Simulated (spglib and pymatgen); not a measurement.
Space group Cmcm (No. 63); a = 4.205 Å, b = 16.424 Å, c = 4.115 Å, α = β = γ = 90.00°

| atom | site | symmetry | x | y | z |
|---|---|---|---|---|---|
| Ce | 4c | m2m | 0.0000 | 0.1043 | 0.7500 |
| Si | 4c | m2m | 0.0000 | 0.5364 | 0.2500 |
| Si | 4c | m2m | 0.0000 | 0.2488 | 0.2500 |
| Cu | 4c | m2m | 0.0000 | 0.6786 | 0.2500 |

Task: Compute the powder pattern for Co Kα radiation (λ = 1.79026 Å).

Result: Simulated powder pattern, Co Kα, λ = 1.79026 Å (kinematic, ideal powder, no thermal factors, no anomalous dispersion; the 30 strongest lines at most, above 1 %, up to 2θ = 90°):

```
2θ (°)  I/Imax (%)       hkl
------  ----------  --------
25.18           25     (040)
25.39           16     (110)
28.16           21     (021)
35.87           36     (041)
36.02           84     (111)
40.42          100     (131)
40.46           81     (150)
46.25           34     (061)
48.22           10     (151)
50.40           37     (200)
51.58           35     (002)
57.15          5.8     (240)
58.24          5.5     (042)
58.32           21     (081)
58.73          5.9     (221)
63.40           14     (241)
64.65           20     (190)
67.52           36     (152)
70.52          7.5     (191)
70.79           19     (261)
74.99           23     (202)
80.57          4.5     (242)
80.64           17     (281)
84.50           10  (1 11 1)
85.20          7.4     (311)
87.03          7.1     (113)
87.15           18     (192)
87.92           12     (331)
87.95          9.3     (350)
89.76           12     (133)
```

The structure is the DFT-relaxed one (GGA, GGA+U or r2SCAN) of Materials Project entry mp-1080057. By spglib and pymatgen, symprec 0.01 Å.
